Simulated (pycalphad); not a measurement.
Computed with pycalphad from the COST 507 light-alloy database (1999), at 1 atm. No gas phase is included, though pure Al would boil below 2777 °C. These are 1990s assessments: newer ones move some temperatures and phases. Diffusion is slow at the low end, where real alloys seldom reach equilibrium.

How does the equilibrium phase assembly of Al-61.8W (at.%) change on cooling from 2777 °C to 277 °C?


```tsv
T (°C)	phases above	phases below
1652.5	bcc + liquid	AL2W + bcc
1329.4	AL2W + bcc	AL7W3 + bcc
1306.9	AL7W3 + bcc	AL77W23 + bcc
1297.9	AL77W23 + bcc	AL4W + bcc
```
Changes were sought between steps of 100 K, so a narrower field can be missed. At the top of the range, 2777 °C, the alloy is not yet fully liquid: it holds liquid + bcc.

Database names, with the compositions (at.%) that they take in these runs: AL2W: Al 67 W 33; AL4W: Al 80 W 20.
